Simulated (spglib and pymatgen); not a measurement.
Simulated powder pattern, Fe Kα, λ = 1.93735 Å (kinematic, ideal powder, no thermal factors, no anomalous dispersion; the 14 strongest lines at most, above 1 %, up to 2θ = 90°):

```json
[
 {"2θ (°)": "21.02", "I/Imax (%)": "16"},
 {"2θ (°)": "21.61", "I/Imax (%)": "85"},
 {"2θ (°)": "26.88", "I/Imax (%)": "100"},
 {"2θ (°)": "28.38", "I/Imax (%)": "24"},
 {"2θ (°)": "28.71", "I/Imax (%)": "87"},
 {"2θ (°)": "30.02", "I/Imax (%)": "28"},
 {"2θ (°)": "31.20", "I/Imax (%)": "89"},
 {"2θ (°)": "36.70", "I/Imax (%)": "53"},
 {"2θ (°)": "38.01", "I/Imax (%)": "46"},
 {"2θ (°)": "40.48", "I/Imax (%)": "13"},
 {"2θ (°)": "40.86", "I/Imax (%)": "43"},
 {"2θ (°)": "42.10", "I/Imax (%)": "16"},
 {"2θ (°)": "46.54", "I/Imax (%)": "33"},
 {"2θ (°)": "49.34", "I/Imax (%)": "14"}
]
```

Task: Pick the candidate that matches the pattern.
A. Li2H2SO5, P2₁ (No. 4), a = 5.5559 Å, b = 4.9040 Å, c = 8.2696 Å, α = γ = 90.00°, β = 107.11°
B. CsLiSO4, P2₁/c (No. 14), a = 5.4987 Å, b = 9.1601 Å, c = 10.9476 Å, α = γ = 90.00°, β = 119.89°
C. NaH2(SO2)2, C2 (No. 5), a = 15.0866 Å, b = 6.4886 Å, c = 5.4721 Å, α = γ = 90.00°, β = 105.50°
D. ZnH2SO5, C2/c (No. 15), a = 6.9024 Å, b = 7.7771 Å, c = 7.6221 Å, α = γ = 90.00°, β = 115.34°

Result: A, Li2H2SO5, P2₁ (No. 4), a = 5.5559 Å, b = 4.9040 Å, c = 8.2696 Å, α = γ = 90.00°, β = 107.11°

Other candidates: CsLiSO4, DFT-relaxed, Materials Project mp-6726; ZnH2SO5, DFT-relaxed, Materials Project mp-643066; NaH2(SO2)2, DFT-relaxed, Materials Project mp-1190311.

Structure: Materials Project mp-23849, relaxed with DFT. By spglib and pymatgen, symprec 0.01 Å.
